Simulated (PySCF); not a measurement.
Gas-phase reaction: 2 SiF2(OH)2 ⇌ SiF3OH + SiF(OH)3

Method: PySCF energies plus ideal-gas RRHO corrections (1 bar). † marks an energy on the PBE0/def2-TZVP geometry and frequencies; other levels use their own. MP2 freezes the core. 6-31G* has spherical d functions here. All species are closed-shell singlets. B3LYP is the form with VWN-RPA correlation. No R ln 2 is added for the mirror-image form of SiF2(OH)2, SiF(OH)3. SiF2(OH)2, SiF3OH, SiF(OH)3: computed as isolated molecules; such fragments, hydroxides, amides, oligomers or adducts are transient or little studied in the gas. MP2 isn't extrapolated to the basis-set limit; its ΔH°(298 K) is 4.6 kJ in def2-SVP and 3.5 kJ in def2-TZVPP. The harmonic model lacks anharmonicity and excited electronic states, which grow with temperature; levels with a mode under 35 cm⁻¹ are left out. Internal rotation in SiF2(OH)2, SiF3OH, SiF(OH)3 is treated as a harmonic vibration of one conformer, which makes the entropy rough. Warning, point group unlike the PBE0 one: SiF(OH)3 (PBE/def2-SVP).

ΔH° and ΔS° at 298 K: B3LYP/def2-TZVP† 4 kJ, -7 J/K; HF/6-31G* 6 kJ, -5 J/K; HF/def2-TZVP† 5 kJ, -7 J/K; M06-2X/def2-TZVP† 4 kJ, -7 J/K; MP2/def2-SVP† 5 kJ, -7 J/K; PBE/def2-SVP 5 kJ, 6 J/K.

Task: With the heat capacities included, give log10 K (1 bar) at 500, 600, 1000, 1200, 1400 K from B3LYP/def2-TZVP†, HF/6-31G*, HF/def2-TZVP†, M06-2X/def2-TZVP†, MP2/def2-SVP†, PBE/def2-SVP.

Result: 
```csv
T (K),B3LYP/def2-TZVP†,HF/6-31G*,HF/def2-TZVP†,M06-2X/def2-TZVP†,MP2/def2-SVP†,PBE/def2-SVP
500,-0.8,-0.9,-0.8,-0.8,-0.8,-0.2
600,-0.7,-0.8,-0.8,-0.7,-0.7,-0.2
1000,-0.6,-0.6,-0.6,-0.6,-0.6,0.0
1200,-0.5,-0.5,-0.6,-0.5,-0.6,0.1
1400,-0.5,-0.5,-0.5,-0.5,-0.5,0.1
```
